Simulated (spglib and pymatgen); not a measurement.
```cif
data_Er2O12Sr4Ta2
_chemical_formula_sum 'Sr4 Er2 Ta2 O12'
_space_group_name_H-M_alt 'P21/c'
_space_group_IT_number 14
_space_group_name_Hall '-P 2ybc'
_cell_length_a 5.82050
_cell_length_b 5.91892
_cell_length_c 10.11038
_cell_angle_alpha 90.000
_cell_angle_beta 125.015
_cell_angle_gamma 90.000
loop_
_space_group_symop_operation_xyz
  'x, y, z'
  '-x, -y, -z'
  '-x, y+1/2, -z+1/2'
  'x, -y+1/2, z+1/2'
loop_
_atom_site_label
_atom_site_type_symbol
_atom_site_symmetry_multiplicity
_atom_site_Wyckoff_symbol
_atom_site_fract_x
_atom_site_fract_y
_atom_site_fract_z
_atom_site_occupancy
Sr1 Sr 4 e 0.24258 0.46290 0.25130 1
Er1 Er 2 d 0.50000 0.00000 0.50000 1
Ta1 Ta 2 a 0.00000 0.00000 0.00000 1
O1 O 4 e 0.31360 0.02323 0.23593 1
O2 O 4 e 0.15435 0.22653 0.45628 1
O3 O 4 e 0.76462 0.19904 0.03881 1
```

Question: Do the factor-group analysis of the Γ-point phonons.

Answer: Point group 2/m, 20 atoms in the primitive cell, 60 modes. Γ = 12Ag + 12Bg + 18Au + 18Bu. Acoustic: Au + 2Bu. IR active: 17Au + 16Bu. Raman active: 12Ag + 12Bg. Silent: none. (Labels as in phonopy's character tables, standard setting.)

Structure: Materials Project mp-1208927, relaxed with DFT. Analysis: spglib and pymatgen, 0.01 Å.
